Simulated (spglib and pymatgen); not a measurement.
Space group P-62m (No. 189); a = 7.8381 Å, b = 7.8381 Å, c = 4.0348 Å, α = 90.00°, β = 90.00°, γ = 120.00°

| atom | site | symmetry | x | y | z |
|---|---|---|---|---|---|
| La | 3g | m2m | 0.4006 | 0.4006 | 0.5000 |
| Hg | 3f | m2m | 0.0000 | 0.2594 | 0.0000 |
| Pd | 2c | -6.. | 0.3333 | 0.6667 | 0.0000 |
| Pd | 1b | -62m | 0.0000 | 0.0000 | 0.5000 |

**Question.** Expand the sites to the full conventional cell.

**Answer.** 9 atoms, in fractional coordinates:

```csv
atom,x,y,z
La,0.0000,0.5994,0.5000
La,0.4006,0.4006,0.5000
La,0.5994,0.0000,0.5000
Hg,0.0000,0.2594,0.0000
Hg,0.2594,0.0000,0.0000
Hg,0.7406,0.7406,0.0000
Pd,0.3333,0.6667,0.0000
Pd,0.6667,0.3333,0.0000
Pd,0.0000,0.0000,0.5000
```

Coordinates from mp-1079780 of the Materials Project (computed, not measured). By spglib and pymatgen, symprec 0.01 Å.
